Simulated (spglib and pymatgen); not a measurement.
Space group P6₃/mmc (No. 194); a = 4.518 Å, b = 4.518 Å, c = 7.381 Å, α = 90.00°, β = 90.00°, γ = 120.00°

```csv
atom,site,symmetry,x,y,z
Dy,2a,-3m.,0.0000,0.0000,0.0000
Cu,2c,-6m2,0.3333,0.6667,0.2500
Sn,2d,-6m2,0.6667,0.3333,0.2500
```

Do the factor-group analysis of the Γ-point phonons.

Point group 6/mmm, 6 atoms in the primitive cell, 18 modes. Γ = 2B1g + 2E2g + 3A2u + B2u + 3E1u + E2u. Acoustic: A2u + E1u. IR active: 2A2u + 2E1u. Raman active: 2E2g. Silent: 2B1g + B2u + E2u. (Labels as in phonopy's character tables, standard setting.)

Coordinates from mp-1072824 of the Materials Project (computed, not measured). Analysis: spglib and pymatgen, 0.01 Å.
